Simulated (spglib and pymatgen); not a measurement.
```cif
data_GeS2Y3
_chemical_formula_sum 'Y3 Ge1 S2'
_space_group_name_H-M_alt 'P-3m1'
_space_group_IT_number 164
_space_group_name_Hall '-P 3 2"'
_cell_length_a 4.02749
_cell_length_b 4.02749
_cell_length_c 9.75566
_cell_angle_alpha 90.000
_cell_angle_beta 90.000
_cell_angle_gamma 120.000
loop_
_atom_site_label
_atom_site_type_symbol
_atom_site_symmetry_multiplicity
_atom_site_Wyckoff_symbol
_atom_site_fract_x
_atom_site_fract_y
_atom_site_fract_z
_atom_site_occupancy
Y1 Y 2 d 0.33333 0.66667 0.16439 1
Y2 Y 1 b 0.00000 0.00000 0.50000 1
Ge1 Ge 1 a 0.00000 0.00000 0.00000 1
S1 S 2 d 0.66667 0.33333 0.34151 1
```

Compute the powder pattern for neutron radiation (λ = 1.5401 Å).

Simulated powder pattern, neutron, λ = 1.5401 Å (kinematic, ideal powder, no thermal factors, coherent scattering alone; the 30 strongest lines at most, above 1 %, up to 2θ = 90°):

| 2θ (°) | d (Å) | I/Imax (%) | hkl |
|---|---|---|---|
| 9.05 | 9.756 | 7.6 | (0001) |
| 18.17 | 4.878 | 2.7 | (0002) |
| 25.51 | 3.488 | 3.0 | (1 0 -1 0) |
| 27.12 | 3.284 | 11 | (1 0 -1 1)+(0 1 -1 1) |
| 27.40 | 3.252 | 2.8 | (0003) |
| 31.50 | 2.837 | 100 | (0 1 -1 2)+(1 0 -1 2) |
| 37.78 | 2.378 | 3.0 | (1 0 -1 3)+(0 1 -1 3) |
| 44.96 | 2.014 | 52 | (1 1 -2 0) |
| 45.32 | 1.999 | 53 | (1 0 -1 4)+(0 1 -1 4) |
| 45.97 | 1.972 | 2.0 | (1 1 -2 1) |
| 48.88 | 1.861 | 2.5 | (1 1 -2 2) |
| 53.30 | 1.717 | 3.3 | (0 2 -2 1)+(2 0 -2 1) |
| 53.46 | 1.712 | 5.0 | (1 1 -2 3) |
| 53.77 | 1.703 | 3.3 | (0 1 -1 5)+(1 0 -1 5) |
| 55.93 | 1.642 | 37 | (2 0 -2 2)+(0 2 -2 2) |
| 56.54 | 1.626 | 12 | (0006) |
| 60.14 | 1.537 | 1.3 | (0 2 -2 3)+(2 0 -2 3) |
| 63.00 | 1.474 | 1.6 | (1 0 -1 6)+(0 1 -1 6) |
| 65.75 | 1.419 | 29 | (0 2 -2 4)+(2 0 -2 4) |
| 72.23 | 1.306 | 4.2 | (2 1 -3 1)+(1 2 -3 1) |
| 72.63 | 1.300 | 2.1 | (2 0 -2 5)+(0 2 -2 5) |
| 73.03 | 1.294 | 2.3 | (1 0 -1 7)+(0 1 -1 7) |
| 74.47 | 1.273 | 49 | (1 2 -3 2)+(2 1 -3 2) |
| 74.99 | 1.265 | 47 | (1 1 -2 6) |
| 78.14 | 1.222 | 1.9 | (2 1 -3 3)+(1 2 -3 3) |
| 82.96 | 1.163 | 21 | (3 0 -3 0) |
| 83.21 | 1.160 | 44 | (2 1 -3 4)+(1 2 -3 4) |
| 83.97 | 1.151 | 20 | (0 1 -1 8)+(1 0 -1 8) |
| 89.40 | 1.095 | 2.6 | (3 0 -3 3)+(0 3 -3 3) |
| 89.65 | 1.092 | 3.4 | (1 2 -3 5)+(2 1 -3 5) |

Coordinates from mp-1216054 of the Materials Project (computed, not measured). By spglib and pymatgen, symprec 0.01 Å.
